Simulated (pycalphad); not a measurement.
All values are pycalphad results on the COST 507 light-alloy database (1999) (1 atm), not direct measurements. No gas phase is included, though pure Mg would boil below 1650 K. The data set is of 1999 and partly superseded. Kinetics are ignored, which matters at the lower temperatures.

Molar enthalpy of Mg-4Mn (at.%) in equilibrium (SER reference):

```tsv
T (K)	H (kJ/mol)	phases
1650	52.63	LIQUID
1575	50.01	LIQUID
1500	47.40	LIQUID
1425	44.79	LIQUID
1350	42.18	LIQUID
1325	41.31	LIQUID
1300	40.45	LIQUID
1275	39.49	LIQUID + CUB_A13
1200	36.60	LIQUID + CUB_A13
1125	33.77	LIQUID + CUB_A13
1050	30.98	LIQUID + CUB_A13
975	28.18	LIQUID + CBCC_A12
900	17.40	HCP_A3 + CBCC_A12
875	16.56	HCP_A3 + CBCC_A12
825	14.92	HCP_A3 + CBCC_A12
750	12.55	HCP_A3 + CBCC_A12
675	10.28	HCP_A3 + CBCC_A12
600	8.09	HCP_A3 + CBCC_A12
525	5.98	HCP_A3 + CBCC_A12
450	3.94	HCP_A3 + CBCC_A12
375	1.96	HCP_A3 + CBCC_A12
```

Cooling from 1300 K to 900 K, across the freezing range, releases 23.0 kJ/mol, or 903 J/g. The slope is 35 J/(mol K) in the liquid and 34 J/(mol K) just below the solidus, where it includes any heat of precipitation. Liquidus 1296 K, solidus 924 K. Changes were sought between steps of 25 K, so a narrower field can be missed.

HCP_A3 is hcp; CBCC_A12 is α-Mn; CUB_A13 is β-Mn.
